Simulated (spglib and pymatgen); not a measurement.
Simulated powder pattern, Cu Kα1, λ = 1.54056 Å (kinematic, ideal powder, no thermal factors, no anomalous dispersion; the 14 strongest lines at most, above 1 %, up to 2θ = 90°):

```json
[
 {"2θ (°)": "5.77", "I/Imax (%)": "29"},
 {"2θ (°)": "24.69", "I/Imax (%)": "20"},
 {"2θ (°)": "27.34", "I/Imax (%)": "13"},
 {"2θ (°)": "30.92", "I/Imax (%)": "100"},
 {"2θ (°)": "32.71", "I/Imax (%)": "33"},
 {"2θ (°)": "33.01", "I/Imax (%)": "33"},
 {"2θ (°)": "41.28", "I/Imax (%)": "17"},
 {"2θ (°)": "44.39", "I/Imax (%)": "9.9"},
 {"2θ (°)": "44.62", "I/Imax (%)": "10"},
 {"2θ (°)": "47.16", "I/Imax (%)": "32"},
 {"2θ (°)": "53.84", "I/Imax (%)": "10"},
 {"2θ (°)": "57.27", "I/Imax (%)": "18"},
 {"2θ (°)": "57.66", "I/Imax (%)": "18"},
 {"2θ (°)": "64.44", "I/Imax (%)": "16"}
]
```

Problem. Pick the candidate that matches the pattern.
(A) Sr2FeO3F, P4/nmm, origin choice 1 (No. 129), a = b = 3.9298 Å, c = 13.2411 Å, α = β = γ = 90.00°
(B) TlCr2FeO8, C2/m (No. 12), a = 8.9474 Å, b = 5.5613 Å, c = 8.2875 Å, α = γ = 90.00°, β = 94.49°
(C) Sr4TlFe2O9, Fmm2 (No. 42), a = 5.4224 Å, b = 30.5913 Å, c = 5.4708 Å, α = β = γ = 90.00°
(D) Sr2FeIrO6, P-1 (No. 2), a = 5.5553 Å, b = 5.5581 Å, c = 5.5607 Å, α = 60.13°, β = 60.50°, γ = 60.29°

Solution. C, Sr4TlFe2O9, Fmm2 (No. 42), a = 5.4224 Å, b = 30.5913 Å, c = 5.4708 Å, α = β = γ = 90.00°

Other candidates: Sr2FeO3F, DFT-relaxed, Materials Project mp-19293; TlCr2FeO8, DFT-relaxed, Materials Project mp-1208083; Sr2FeIrO6, DFT-relaxed, Materials Project mp-1208946.

Structure: Materials Project mp-1218464, relaxed with DFT. By spglib and pymatgen, symprec 0.01 Å.
